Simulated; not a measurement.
# Unnamed-code run on VPt2 (P1, 3 atoms in the cell): self-consistent single point

Level of theory: LDA (PW92), PAW files made with PBE (plane waves; the unnamed code).

Input as run:

Input for the unnamed code:
```yaml
# VPt2
crystal:
  lattice:
    - [-1.36111000, 1.90239500, 4.18453500]
    - [1.36111000, -1.90239500, 4.18453500]
    - [1.36111000, 1.90239500, -4.18453500]
  atoms:
    - { symbol: V, position_ang: [0.03577405, -0.01019493, -0.01569619] }
    - { symbol: Pt, position_ang: [-0.04758032, 0.06017466, 5.55213728] }
    - { symbol: Pt, position_ang: [0.01180763, -0.04997782, 2.83262472] }
kpoints:
  mp_grid: { grid: [5, 7, 8] }
hamiltonian:
  xc: lda
  pseudopotentials: { paw: { folder: ./paw }, kind: paw }
scf:
  occupations: { method: gaussian, width: 0.136 eV }
output:
  forces: true
  eigenvalues: true
  stress: true
```

Log, with long lists cut:

```
WARN basis.ecutwfc = 420 eV, the default
WARN dft: RAYON_NUM_THREADS=1 ignored (pool sized by the plan → 1); use --threads N
basis.fft_grid_basis auto: the FFT boxes are laid along the combinations [[1, 0, 1], [0, 1, 1], [0, 0, 1]] of the cell's own vectors, 3.805, 2.722 and 4.794 Å …
Pseudopotentials: kind: paw
Pseudopotential: V, paw, valence charge 13
Pseudopotential: Pt, paw, valence charge 18
Crystal: 3 atoms, lattice volume = 43.341 Å³
Basis set: ecut = 420 eV, 843 PW (Γ), FFT grids on a1+a3, a2+a3, a3
Bands: 30, of which v1, the nominal top of the filled ones, is band 25 counted from 1 (24 counted from 0)
Symmetry: 1 space group operations
Space group: P1 (ITA 1), of the structure as read, at distance tolerance 3.5e-5 Å
k-points: 141 of 280 (time reversal used)
PAW frozen core: V, regenerated for the run's functional, and the local potential with it
PAW frozen core: Pt, regenerated for the run's functional, and the local potential with it
Initial density: superposition of atomic densities (chi_scale 0.1, normalization cell, long waves kept (reshape's long-wave potential 0.00 eV rms))
Initial wavefunctions: pseudopotential atomic-orbital guess
Eigensolver: davidson
Functional: x = slater, c = lda
SCF iter   1: F=—  HF=-27369.550654 eV  |F-HF|=—  |Δ(HF+E_count)|=         —  Δρ=5.42e-1  dr2=2.33e2  ethr=3.10e-3  ⟨swp⟩=4.0  Hψ=13734  notcnv=0
all-band conjugate gradients solve this SCF's bands
preconditioner: auto → Kerker (q_TF=auto, 2.785 Å⁻¹)
SCF iter   2: F=—  HF=-27356.972064 eV  |F-HF|=—  |Δ(HF+E_count)|=    1.26e1  Δρ=1.72e-1  dr2=2.92e1  ethr=3.10e-3  ⟨swp⟩=3.0  Hψ=8990  notcnv=0  defer=69
SCF iter   3: F=—  HF=-27354.733491 eV  |F-HF|=—  |Δ(HF+E_count)|=    2.24e0  Δρ=3.00e-2  dr2=7.39e-1  ethr=3.10e-3  ⟨swp⟩=2.4  Hψ=7500  notcnv=0  defer=71
SCF iter   4: F=—  HF=-27354.660948 eV  |F-HF|=—  |Δ(HF+E_count)|=   7.25e-2  Δρ=1.02e-2  dr2=9.64e-2  ethr=1.51e-3  ⟨swp⟩=2.0  Hψ=5821  notcnv=0  defer=82
SCF iter   5: F=—  HF=-27354.641349 eV  |F-HF|=—  |Δ(HF+E_count)|=   1.96e-2  Δρ=2.21e-3  dr2=2.67e-3  ethr=1.97e-4  ⟨swp⟩=2.1  Hψ=6480  notcnv=0  defer=82
SCF iter   6: F=—  HF=-27354.640651 eV  |F-HF|=—  |Δ(HF+E_count)|=   6.98e-4  Δρ=5.04e-4  dr2=1.04e-4  ethr=5.44e-6  ⟨swp⟩=2.0  Hψ=7313  notcnv=0  defer=81
SCF iter   7: F=—  HF=-27354.640629 eV  |F-HF|=—  |Δ(HF+E_count)|=   2.21e-5  Δρ=1.43e-4  dr2=9.65e-6  ethr=2.12e-7  ⟨swp⟩=2.0  Hψ=7230  notcnv=0  defer=81
SCF iter   8: F=—  HF=-27354.640623 eV  |F-HF|=—  |Δ(HF+E_count)|=   5.39e-6  Δρ=2.68e-5  dr2=2.33e-7  ethr=1.97e-8  ⟨swp⟩=2.0  Hψ=6264  notcnv=0  defer=81
SCF iter   9: F=-27354.640623 eV  HF=-27354.640623 eV  |F-HF|=2.13e-8  |Δ(HF+E_count)|=   3.51e-8  Δρ=7.22e-6  dr2=2.87e-8  ethr=2.04e-10  ⟨swp⟩=6.8  Hψ=15518  notcnv=0
SCF 1 converged in 9 iterations: F = -27354.640623 eV  dr2 = 2.87e-8
SCF converged after 9 iterations
Free energy (F): -27354.640623 eV
Harris-Foulkes:  -27354.640623 eV  (|F-HF|=2.13e-8)
Internal energy: -27354.619623 eV  (E = F + TS)
E sigma→0 (E₀):  -27354.630123 eV
Entropy (-TS):   -0.021001 eV (-7.000 meV/atom)
Fermi energy:    21.441494 eV
--- Per-component energies (eV) ---
  E_band       = -429.854288
  E_kinetic    = 1489.518020
  E_local      = -3899.245416  (includes V_loc(G=0)·N_el)
  E_nonlocal   = 505.266331
  E_hartree    = 1512.143884
  E_xc         = -577.967645
  E_vxc        = -689.648734  (∫ρ·V_xc dr)
  E_paw        = -19486.910103  (= ΣΔE_a)
  E_vpaw       = -860.030101  (= ΣTr[D̂ρ^β])
  E_aug_tail   = 0.003222  (compensation charges beyond the density's cutoff)
  E_ewald      = -6898.701883
  E_core_change = 1.273966  (= ΣΔE_core)
  E_smearing   = -0.021001  (= −TS)
  E_closure    = 0.000000  (closes the sum)
  Σ components = -27354.640623   (vs F -27354.640623, Δ=0.00e0)
--- Forces (eV/Å), atoms counted from 1 ---
  atom   1  V     -0.23818560     0.08861971     0.07209232
  atom   2  Pt     0.36543071    -0.92218928    -0.58810730
  atom   3  Pt    -0.12724646     0.83357525     0.51596562
  max |Σ_I F_I| component: 4.94e-5 eV/Å
--- Stress (GPa, compression-positive) ---
       -9.425700      -0.788867      -0.358429
       -0.788868      -8.108264       2.365180
       -0.358427       2.365179     -11.463725
  P = ⅓ Tr σ = -9.6659 GPa (-96.659 kbar)
  The stress holds the Pulay correction. Without it, at fixed plane waves, as pw.x and ABINIT print it: P = -9.7473 GPa
--- Band table (eV; the first three rows and the last of 141) ---
  k-point 0: bands = ["-77.5279", "-77.4864", "-42.5675", "-31.7093", "-31.6131", "-31.4649", "-31.4591", "-31.3797", "-31.3680", "-16.7865", "-16.7307", "-16.4185", "11.7021", "15.0794", "16.2138", "16.3486", "17.0870", "17.4566", "17.8510", [...]
  k-point 1: bands = ["-77.5244", "-77.4856", "-42.5603", "-31.7006", "-31.6091", "-31.5072", "-31.4637", "-31.4226", "-31.3652", "-16.7795", "-16.7266", "-16.4782", "12.3294", "15.5397", "16.3082", "16.5398", "16.8496", "17.2894", "17.5023", [...]
  k-point 2: bands = ["-77.5164", "-77.4834", "-42.5426", "-31.6947", "-31.6277", "-31.5655", "-31.5287", "-31.4646", "-31.3654", "-16.7639", "-16.7153", "-16.6198", "13.8183", "15.9363", "16.3582", "16.4886", "16.7481", "17.2596", "17.7229", [...]
  k-point 140: bands = ["-77.5139", "-77.4842", "-42.5398", "-31.6761", "-31.6466", "-31.5859", "-31.5255", "-31.4571", "-31.3839", "-16.7614", "-16.7137", "-16.6420", "14.2194", "15.6801", "16.3907", "16.5588", "16.7404", "16.9105", "17.9847", [...]
```

The run converged in 9 iterations.

The starting cell comes from a database of computed structures (which also holds hypothetical and non-ambient phases and stackings), without a prior relaxation at this level. Its atoms were displaced at random from the sites of space group no. 71. Spin-orbit coupling is off. Spin polarisation is off. With a pressure of about -10 GPa the cell is away from its equilibrium volume at this level. Forces in this geometry exceed 1 eV/Å. The unnamed code's pressure includes its estimate of the finite-basis (Pulay) stress.
